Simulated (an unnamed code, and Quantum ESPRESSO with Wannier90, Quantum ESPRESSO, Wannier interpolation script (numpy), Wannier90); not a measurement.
## honeycomb Bi sheet capped with Br on both sides: Hall conductivities by two programs

Aim: run one cell of honeycomb Bi sheet capped with Br on both sides through two programs and see how far the Hall conductivities agree.

Program: unnamed code, and Quantum ESPRESSO with Wannier90. Level of theory: PBE, plane waves, spinors with spin–orbit coupling; Wannier interpolation. Results are calculated unless marked as measured.

This is a report of a sequence of runs, with most program output left out.

## Step 1: Set-up

The cell holds 4 atoms: 2 Bi and 2 Br. Cell: a = 5.428 Å, b = 5.428 Å, c = 18.510 Å, α = 90.0°, β = 90.0°, γ = 120.0°. own sheet built from covalent radii, 13 A of vacuum; start for a relaxation. Vacuum lies along c.

 

## Step 2: Coarse relaxation

The built sheet is only a guess, so atoms and in-plane cell are relaxed first, cheaply: no spin–orbit coupling and a coarse mesh. The height of the cell is held.

Input file input.yaml:

```yaml
crystal:
  lattice:
    - [5.4275, 0.0, 0.0]
    - [-2.71375, 4.700353, 0.0]
    - [0.0, 0.0, 18.51]
  atoms:
    - { symbol: Bi, position: [0.33333333, 0.66666667, 0.50405186] }
    - { symbol: Bi, position: [0.66666667, 0.33333333, 0.49594814] }
    - { symbol: Br, position: [0.33333333, 0.66666667, 0.64883847] }
    - { symbol: Br, position: [0.66666667, 0.33333333, 0.35116153] }
kpoints:
  mp_grid: { grid: [4, 4, 1] }
scf:
  occupations: { method: fermi_dirac, width: 0.05 }
  max_iter: 100
  lower_state_search: "off"
hamiltonian:
  xc: pbe
  pseudopotentials: { kind: paw, paw: { folder: soft_1 } }
relax:
  adjacent_minimum: "off"
  f_tol: 0.05
  max_steps: 40
  cell: { fix: [c, alpha, beta] }
```

On the command line:

```bash
$ dft run input.yaml --threads 4 --pin off --max-ram 10240MiB --backend cpu --events-out ev --progress --plain --runs-dir out
```

Elapsed: 4.2 s, on 4 threads of Arm Neoverse V2, shared host; peak memory 0.64 GiB.

Relaxation path:

| step | energy less that of the first step (eV) | largest force component (eV/Å) | pressure (GPa) | volume (Å³) |
| --- | --- | --- | --- | --- |
| 1 | 0.0000 | 0.3682 | 0.04 | 472.21 |
| 2 | -0.0883 | 0.1612 | 0.06 | 482.21 |
| 3 | -0.0906 | 0.0667 | 0.02 | 481.39 |
| 4 | -0.0914 | 0.0030 | -0.02 | 481.44 |
| 5* | -0.0915 | 0.0031 | -0.02 | 481.44 |

Relaxation steps marked * repeat the geometry before them on a plane-wave basis chosen anew for their cell, so energy and pressure can jump there.

The run keeps the 12 symmetry operations that it works with, so distortions that break them were not tested.

| cell as run | before | after | change |
| --- | --- | --- | --- |
| a (Å) | 5.428 | 5.480 | +1.0 % |
| b (Å) | 5.428 | 5.480 | +1.0 % |

The atoms that moved most (Å, along periodic axes as changes of fractional coordinates times the final cell, across vacuum about the mean position):

| atom | dx | dy | dz | length |
| --- | --- | --- | --- | --- |
| Br3 | 0.000 | 0.000 | -0.170 | 0.170 |
| Br4 | 0.000 | 0.000 | 0.170 | 0.170 |
| Bi2 | 0.000 | 0.000 | 0.156 | 0.156 |
| Bi1 | 0.000 | 0.000 | -0.156 | 0.156 |

## Step 3: Relaxation

A finer mesh and a tighter force limit carry the relaxation on; a new start also renews the basis for the changed cell.

input.yaml, the sections that differ from step 2:

```yaml
crystal:
  lattice:
    - [5.4802688782, 0.0, 0.0]
    - [-2.7401344391, 4.7460520681, 0.0]
    - [0.0, 0.0, 18.51]
  atoms:
    - { symbol: Bi, position: [0.3333333333, 0.6666666667, 0.4956239921] }
    - { symbol: Bi, position: [0.6666666667, 0.3333333333, 0.5043760079] }
    - { symbol: Br, position: [0.3333333333, 0.6666666667, 0.6396681935] }
    - { symbol: Br, position: [0.6666666667, 0.3333333333, 0.3603318065] }
kpoints:
  mp_grid: { grid: [5, 5, 1] }
relax:
  adjacent_minimum: "off"
  f_tol: 0.01
  max_steps: 60
  cell: { fix: [c, alpha, beta] }
# scf, hamiltonian: as in step 2
```

Elapsed: 5.4 s, on 4 threads; peak memory 0.71 GiB; 19 s of CPU time.

Relaxation path:

| step | energy less that of the first step (eV) | largest force component (eV/Å) | pressure (GPa) | volume (Å³) |
| --- | --- | --- | --- | --- |
| 1 | 0.0000 | 0.0138 | -0.04 | 481.44 |
| 2 | 0.0002 | 0.0270 | -0.01 | 479.33 |
| 3 | -0.0004 | 0.0192 | 0.00 | 479.70 |
| 4 | -0.0005 | 0.0145 | 0.00 | 479.12 |
| 5 | -0.0006 | 0.0007 | 0.00 | 478.28 |
| 6* | -0.0005 | 0.0007 | 0.00 | 478.28 |

Relaxation steps marked * repeat the geometry before them on a plane-wave basis chosen anew for their cell, so energy and pressure can jump there. Relaxation step 2 was tried and not accepted.

Forces are held to the 12 operations that the run works with; a distortion that breaks them can't arise in this run.

| cell as run | before | after | change |
| --- | --- | --- | --- |
| a (Å) | 5.480 | 5.462 | -0.3 % |
| b (Å) | 5.480 | 5.462 | -0.3 % |

Final coordinates:

```xyz
4
Lattice="5.4622 0.0000 0.0000 -2.7311 4.7304 0.0000 0.0000 0.0000 18.5100" Properties=species:S:1:pos:R:3
Bi    0.0000    3.1536    9.1722
Bi    2.7311    1.5768    9.3378
Br    0.0000    3.1536   11.8392
Br    2.7311    1.5768    6.6708
```

## Step 4: The state with spin–orbit coupling, the unnamed code

A spin Hall current needs spin–orbit coupling here, so the states are spinors from the start. The run fixes the density and the energy scale for the windows of the Wannier step. A path through the zone is solved too, as a test for the model.

Input file input.yaml:

```yaml
crystal:
  lattice:
    - [5.4622374661, 0.0, 0.0]
    - [-2.731118733, 4.7304364071, 0.0]
    - [0.0, 0.0, 18.51]
  atoms:
    - { symbol: Bi, position: [0.3333333333, 0.6666666667, 0.4955275437] }
    - { symbol: Bi, position: [0.6666666667, 0.3333333333, 0.5044724563] }
    - { symbol: Br, position: [0.3333333333, 0.6666666667, 0.6396117792] }
    - { symbol: Br, position: [0.6666666667, 0.3333333333, 0.3603882208] }
kpoints:
  mp_grid: { grid: [5, 5, 1] }
  band_path:
    path:
      - [0.0, 0.0, 0.0]
      - [0.5, 0.0, 0.0]
      - [0.3333333333, 0.3333333333, 0.0]
      - [0.0, 0.0, 0.0]
    npoints: 15
scf:
  occupations: { method: fermi_dirac, width: 0.05 }
  n_extra_bands: 10
  max_iter: 120
  lower_state_search: "off"
hamiltonian:
  xc: pbe
  pseudopotentials: { kind: paw_fr, paw: { folder: soft_1 } }
magnetization:
  noncollinear: true
  spin_orbit: true
output:
  write_bands: true
  eigenvalues: true
checkpoint:
  write: ck
```

It took 42 s on 4 threads; peak memory 2.1 GiB.

Read from the output:

```yaml
fermi_energy: -2.164 eV
gap_the_smaller_of_mesh_and_path: 0.863 eV
```

The run, held to time reversal, converged; its Fermi energy lies at -2.16 eV on this program's zero.

## Step 5: Topological invariants

The run restarts from the converged density, follows the filled states over planes of the zone, and reads parities where the symmetry of the state allows it.

Edit input.yaml of step 4 so:

```diff
@@ -12,9 +12,2 @@
   mp_grid: { grid: [5, 5, 1] }
-  band_path:
-    path:
-      - [0.0, 0.0, 0.0]
-      - [0.5, 0.0, 0.0]
-      - [0.3333333333, 0.3333333333, 0.0]
-      - [0.0, 0.0, 0.0]
-    npoints: 15
 scf:
@@ -30,6 +23,5 @@
   spin_orbit: true
+checkpoint:
+  read: ck
 output:
-  write_bands: true
-  eigenvalues: true
-checkpoint:
-  write: ck
+  topological_invariants: true
```

Wall time 29 s (4 threads); peak memory 1.6 GiB; 1.7 min of CPU time.

Planes of the zone:

| normal | place | result |
| --- | --- | --- |
| b3 | centre | ν = 1 |

Odd-parity filled bands at the time-reversal-invariant points:

| k | odd bands |
| --- | --- |
| (0.0, 0.0, 0.0) | 20 |
| (0.0, 0.5, 0.0) | 22 |
| (0.5, 0.0, 0.0) | 22 |
| (0.5, 0.5, 0.0) | 22 |

The Z₂ index is 1: the filled bands are those of a quantum spin Hall system, with protected edge states across the direct gap.

## Step 6: Overlaps and projections

Hall sums need up to millions of k-points, far too many to solve directly. Wannier functions carry the Hamiltonian from a coarse mesh to any point. States in the frozen window are kept exactly on the mesh, and the wide outer window gives the s and p orbitals states to project on.

Trial orbitals: Bi 6s, Bi 6p, Br 4s and Br 4p (32 spinor functions). The windows are counted from -2.08 eV, midway between the highest filled and the lowest empty state of the run before: outer to 10.0 eV above it, frozen to 2.3 eV.

Edit input.yaml of step 5 so:

```diff
@@ -26,2 +26,10 @@
 output:
-  topological_invariants: true
+  wannier:
+    kmesh: [3, 3, 1]
+    projections:
+      - { species: Bi, l: s, shell: 6 }
+      - { species: Bi, l: p, shell: 6 }
+      - { species: Br, l: s, shell: 4 }
+      - { species: Br, l: p, shell: 4 }
+    seedname: w
+    disentanglement: { window: [-16.94, 7.92], frozen_window: [-16.94, 0.2] }
```

Run time: 60 s. Hardware: 4 threads; peak memory 2.3 GiB; 3.9 min of CPU time.

The run warns that some states missed the solver's threshold; the test on the path below shows whether that reached the model.

The run wrote the overlaps, projections and energies for the next step.

## Step 7: Sums over the zone

The spin Berry curvature peaks sharply where spin–orbit coupling splits states near the Fermi energy, so the sum is repeated on finer meshes, and a temperature smooths the occupation step.

A script picks the subspace from the projections, lowers the spread by a short descent, and takes spin and orbital operators from the orthonormalised projections. Pairs of states closer than 0.02 eV are damped in the spin and orbital sums (the key broadening serves the optics alone). Meshes are rounded to multiples of the Wannier mesh, and the results are averaged over the point group, which imposes its zeros and equalities. The tops of the windows are set anew from the energies on the Wannier mesh. The cell holds 18.5 Å along the normal, vacuum included. Logs give S/cm of that cell; tables and results give the sheet's conductance, and components with a current or field along the normal have no meaning.

Input file berry.in:

```
seed = w
model = projections
fermi_energy = -2.07518
temperature = 300
threads = 4
meshes = 36 36 1  75 75 1  111 111 1
reduce_mesh = true
outer_window = -16.94 7.81
frozen_window = -16.94 0.45
subspace_iterations = 15
spread_steps = 150
start = atomic
broadening = 0.2
bands_file = bands.tsv
path = 0 0 0  0.5 -0 -0  0.33333333 0.33333333 -0  0 0 0
check_window = 1.93
```

On the command line:

```bash
$ python berry.py berry.in
```

Elapsed: 4 s, on 4 threads; peak memory 0.11 GiB.

The model follows the run's bands within 1.93 eV of the Fermi energy to 25 meV r.m.s. and 82 meV at worst, inside the 50 and 400 meV that were set as limits.

On the meshes from coarse to fine the spin Hall component z:xy at 300 K reads 1.062, 1.061 and 1.061 (hbar/e) e²/h. The last step changes it by under 1 %, so at the Fermi energy the sum has settled for this model.

T = 300 K, mesh [111, 111, 1]. Spin Hall conductivity, z:xy against shift of the Fermi energy, zero at the neutral filling:

shift of the Fermi energy (eV), spin Hall conductivity, z:xy ((hbar/e) e²/h) and a bar from the least value:
```
    -1.50       0.11 
    -1.40       0.73 ####################
    -1.35       0.93 ##########################
    -1.25       0.98 ############################
    -1.20       0.96 ###########################
    -1.10       0.69 ##################
    -1.00       0.46 ###########
    -0.95       0.45 ###########
    -0.85       0.56 ##############
    -0.75       0.72 ###################
    -0.70       0.79 #####################
    -0.60       0.88 ########################
    -0.55       0.92 ##########################
    -0.45       1.02 #############################
    -0.35       1.06 ##############################
    -0.30       1.06 ##############################
    -0.20       1.06 ##############################
    -0.10       1.06 ##############################
    -0.05       1.06 ##############################
     0.00       1.06 ##############################
     0.05       1.06 ##############################
     0.10       1.06 ##############################
     0.20       1.06 ##############################
     0.30       1.06 ##############################
     0.35       1.06 ##############################
     0.45       1.04 #############################
     0.55       0.99 ############################
     0.60       0.97 ###########################
     0.70       0.94 ##########################
     0.75       0.92 ##########################
     0.85       0.90 #########################
     0.95       0.90 #########################
     1.00       0.85 #######################
     1.10       0.63 #################
     1.20       0.48 ############
     1.25       0.47 ###########
     1.35       0.47 ############
     1.40       0.50 ############
     1.50       0.66 #################
```

## Step 8: SCF on spinors, Quantum ESPRESSO

The second program starts from the same cell.

Input file scf.in:

```
&control
  calculation = 'scf', prefix = 'w', outdir = './tmp', pseudo_dir = './pseudo'
/
&system
  ibrav = 0, nat = 4, ntyp = 2
  ecutwfc = 56
  occupations = 'smearing', smearing = 'mv', degauss = 0.009996
  nbnd = 55
  noncolin = .true., lspinorb = .true.
/
&electrons
  conv_thr = 1e-09, mixing_beta = 0.4, mixing_mode = 'plain', electron_maxstep = 100
/
CELL_PARAMETERS angstrom
 5.46223747 0.00000000 -0.00000000
 -2.73111873 4.73043641 0.00000000
 -0.00000000 0.00000000 18.51000000
ATOMIC_SPECIES
 Bi 1.0 Bi.upf
 Br 1.0 Br.upf
ATOMIC_POSITIONS crystal
 Bi 0.33333333 0.66666667 0.49552754
 Bi 0.66666667 0.33333333 0.50447246
 Br 0.33333333 0.66666667 0.63961178
 Br 0.66666667 0.33333333 0.36038822
K_POINTS automatic
 6 6 1 0 0 0
```

On the command line:

```bash
$ OMP_NUM_THREADS=1 mpirun -n 4 pw.x -nk 4 -in scf.in > scf.out
```

This step gave:

| Property | Result |
| --- | --- |
| Fermi energy | -1.962 eV |

The run, held to time reversal, converged; its Fermi energy lies at -1.96 eV on this program's zero.

## Step 9: States on the Wannier mesh

This interface needs every point of a uniform mesh, without symmetry, and many empty states for the outer window.

Input file nscf.in:

```
&control
  calculation = 'nscf', prefix = 'w', outdir = './tmp', pseudo_dir = './pseudo', verbosity = 'low'
/
&system
  ibrav = 0, nat = 4, ntyp = 2
  ecutwfc = 56
  occupations = 'smearing', smearing = 'mv', degauss = 0.009996
  nbnd = 127
  noncolin = .true., lspinorb = .true.
  nosym = .true., noinv = .true.
/
&electrons
  conv_thr = 1e-09, mixing_beta = 0.4, mixing_mode = 'plain', electron_maxstep = 100, diago_full_acc = .true.
/
CELL_PARAMETERS angstrom
 5.46223747 0.00000000 -0.00000000
 -2.73111873 4.73043641 0.00000000
 -0.00000000 0.00000000 18.51000000
ATOMIC_SPECIES
 Bi 1.0 Bi.upf
 Br 1.0 Br.upf
ATOMIC_POSITIONS crystal
 Bi 0.33333333 0.66666667 0.49552754
 Bi 0.66666667 0.33333333 0.50447246
 Br 0.33333333 0.66666667 0.63961178
 Br 0.66666667 0.33333333 0.36038822
K_POINTS crystal
9
 0.0000000000 0.0000000000 0.0000000000 0.11111111
 0.0000000000 0.3333333333 0.0000000000 0.11111111
 0.0000000000 0.6666666667 0.0000000000 0.11111111
 ... (the rest of the uniform mesh)
```

On the command line:

```bash
$ OMP_NUM_THREADS=1 mpirun -n 4 pw.x -nk 4 -in nscf.in > nscf.out
```

(Continued in part 2 of 2.)

[Logs and program files are shortened in this print: banners, set-up blocks, solver, clock and traceback lines can be left out without a mark of their own.]

[Logs are printed without paths, hosts, clocks, repeated set-up lines and the standing remarks that a program may print on its own settings, such as how far it seeks lower states.]

[Hosts, paths, dates, database ids (printed as entryN), source tags and the programs' standing remarks are cut or masked in the printed files.]

[Where a cell is said to come from a database of computed structures, the database is the Materials Project.]

[Lattice constants of own cells that a recipe calls measured were typed without a cited source.]

[This study's Quantum ESPRESSO runs used version 7.5.]
